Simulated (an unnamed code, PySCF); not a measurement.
Bond stretch in BH, singlet.

RKS-B3LYP = restricted B3LYP/cc-pVDZ in the unnamed code; RHF/3-21G = restricted Hartree-Fock/3-21G (PySCF); UHF/cc-pVDZ (unnamed code); MRCISD+Q = FIC MRCISD+Q on CASSCF(4,5)/cc-pVDZ, frozen core in the unnamed code.

Energies are in eV, each relative to the lowest point of its own curve near equilibrium.

```tsv
R / Å	RKS-B3LYP	RHF/3-21G	UHF	MRCISD+Q
0.98	1.151	1.021	1.034	1.177
1.05	0.558	0.458	0.462	0.570
1.11	0.250	0.179	0.179	0.255
1.18	0.059	0.026	0.024	0.060
1.22	0.012	0.000	0.000	0.012
1.24	0.002	0.001	0.002	0.002
1.26	0.000	(withheld)	0.012	0.000
1.31	0.025	0.058	0.069	0.026
1.39	0.133	0.200	0.231	0.136
1.43	0.211	0.292	0.336	0.215
1.56	0.529	0.648	0.744	0.534
1.65	0.783	0.925	1.060	0.786
1.87	1.432	1.645	1.848	1.409
2.08	2.027	2.346	2.313	1.944
2.20	2.342	2.739	2.456	2.208
2.51	3.061	3.697	2.653	2.740
2.72	3.468	4.285	2.713	2.981
3.03	3.960	5.055	(withheld)	3.201
3.37	(withheld)	(withheld)	2.772	3.320
3.73	4.697	6.395	2.779	—
4.38	5.077	(withheld)	2.783	—
4.98	5.275	(withheld)	2.784	—
```

### Question
Some entries are withheld; supply them.

### Answer

- 1.26, RHF/3-21G: 0.009
- 3.03, UHF: 2.754
- 3.37, RKS-B3LYP: 4.373
- 3.37, RHF/3-21G: 5.773
- 4.38, RHF/3-21G: 7.187
- 4.98, RHF/3-21G: 7.615

A dash means that the run gave no value there, or that the column was ended at a point which the program doubted or which failed a test of continuity chosen for this set; such a test can also cut sound points.

The restricted form behind RKS-B3LYP, RHF/3-21G keeps the bonding electrons paired and can't separate into open-shell fragments. The unrestricted determinant behind UHF is spin-contaminated at 0.98 to 4.98 Å (<S²> up to 1.0, against 0.00 for a pure singlet).
